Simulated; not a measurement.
Time series of an NVE run of Ge (diamond structure), cell Ge64, with the crystal as the starting point, held near 7 GPa [in the run: it stayed crystalline; density 5.52 g/cm³, volume -3 % from the start crystal's]. These are PBE (plane waves, PAW) values and carry that method's errors. Free energies are counted from the first row's. On the run's last frame a denser k-mesh moved the forces by 0.053 eV/Å rms, the static pressure by -0.27 GPa and the free energy by -140 meV/atom, which is about how far such values are converged.

| t (fs) | F − F0 (eV) | E_kin (eV) | P (GPa) |
|---|---|---|---|
| 0.0 | 0.000 | 2.233 | 7.25 |
| 54.0 | 0.088 | 2.146 | 7.17 |
| 108.0 | -0.056 | 2.289 | 7.09 |
| 162.0 | 0.037 | 2.195 | 7.13 |
| 216.0 | -0.095 | 2.327 | 7.13 |
| 270.0 | -0.069 | 2.301 | 7.05 |
| 324.0 | -0.223 | 2.454 | 7.04 |
| 378.0 | -0.014 | 2.246 | 7.08 |
| 432.0 | -0.105 | 2.337 | 7.14 |
| 486.0 | -0.277 | 2.509 | 7.04 |
| 540.0 | 0.012 | 2.221 | 7.08 |
| 594.0 | 0.196 | 2.037 | 7.06 |
| 648.0 | 0.135 | 2.099 | 7.10 |
| 702.0 | -0.063 | 2.296 | 7.01 |
| 756.0 | -0.123 | 2.356 | 6.99 |
| 810.0 | -0.114 | 2.347 | 7.06 |
| 864.0 | 0.213 | 2.021 | 7.13 |
| 918.0 | -0.002 | 2.234 | 6.99 |
| 972.0 | -0.255 | 2.487 | 7.00 |
| 1026.0 | -0.143 | 2.375 | 7.09 |
| 1080.0 | -0.126 | 2.358 | 7.04 |
| 1134.0 | -0.246 | 2.478 | 7.02 |
| 1188.0 | 0.015 | 2.218 | 7.01 |
| 1242.0 | 0.081 | 2.152 | 6.96 |
| 1296.0 | -0.203 | 2.436 | 6.91 |
| 1350.0 | -0.148 | 2.380 | 6.94 |
| 1404.0 | 0.006 | 2.226 | 6.99 |
| 1458.0 | -0.035 | 2.269 | 7.11 |
| 1512.0 | -0.043 | 2.277 | 7.15 |
| 1566.0 | 0.073 | 2.160 | 7.09 |
| 1620.0 | -0.181 | 2.413 | 7.02 |
| 1674.0 | 0.150 | 2.083 | 7.04 |
| 1728.0 | 0.197 | 2.037 | 7.08 |
| 1782.0 | -0.115 | 2.348 | 7.03 |
| 1836.0 | -0.157 | 2.390 | 7.05 |
| 1890.0 | 0.221 | 2.012 | 7.12 |
| 1944.0 | -0.206 | 2.439 | 7.00 |
| 1998.0 | 0.029 | 2.204 | 7.09 |
| 2052.0 | 0.074 | 2.159 | 6.94 |
| 2106.0 | -0.214 | 2.446 | 7.04 |
| 2160.0 | -0.071 | 2.304 | 7.09 |
| 2214.0 | 0.052 | 2.181 | 7.15 |
| 2268.0 | -0.167 | 2.400 | 7.05 |
| 2322.0 | 0.136 | 2.097 | 7.07 |
| 2376.0 | 0.300 | 1.934 | 7.01 |
| 2430.0 | -0.409 | 2.641 | 7.00 |
| 2484.0 | -0.208 | 2.440 | 7.00 |
| 2538.0 | 0.029 | 2.204 | 7.02 |
| 2592.0 | -0.175 | 2.407 | 7.07 |
| 2646.0 | -0.312 | 2.543 | 7.00 |
| 2700.0 | 0.036 | 2.197 | 7.01 |
| 2754.0 | -0.282 | 2.514 | 6.96 |
| 2808.0 | 0.087 | 2.146 | 7.01 |
| 2862.0 | 0.155 | 2.079 | 7.08 |
| 2916.0 | -0.116 | 2.349 | 7.01 |
| 2970.0 | -0.063 | 2.296 | 7.05 |
| 3024.0 | 0.046 | 2.187 | 7.04 |
| 3078.0 | -0.069 | 2.302 | 7.04 |
| 3132.0 | -0.125 | 2.358 | 6.97 |
| 3186.0 | 0.198 | 2.036 | 7.09 |
| 3240.0 | -0.176 | 2.409 | 7.02 |
| 3294.0 | -0.065 | 2.297 | 6.97 |
| 3348.0 | -0.031 | 2.264 | 6.97 |
| 3402.0 | 0.167 | 2.067 | 7.03 |
| 3456.0 | -0.088 | 2.320 | 7.01 |
| 3510.0 | -0.130 | 2.362 | 7.05 |
| 3564.0 | -0.308 | 2.539 | 7.07 |
| 3618.0 | -0.083 | 2.315 | 7.05 |
| 3672.0 | 0.076 | 2.158 | 7.07 |
| 3726.0 | -0.102 | 2.335 | 6.93 |
| 3780.0 | 0.064 | 2.169 | 6.95 |
| 3834.0 | 0.142 | 2.091 | 7.07 |
| 3888.0 | -0.013 | 2.246 | 6.96 |
| 3942.0 | -0.183 | 2.415 | 6.96 |
| 3996.0 | 0.050 | 2.183 | 7.21 |
| 4050.0 | -0.196 | 2.428 | 7.12 |
| 4104.0 | -0.188 | 2.419 | 6.98 |

Q: Estimate the mean temperature and pressure of the run and judge its energy conservation.

A: With 3N − 3 = 189 degrees of freedom, T = 2⟨E_kin⟩/((3N − 3)k_B) = 280 K over all steps; mean pressure 7.04 ± 0.01 GPa; F + E_kin drifts by 0.00 meV/atom per ps, negligible against the kinetic energy of 36 meV/atom.
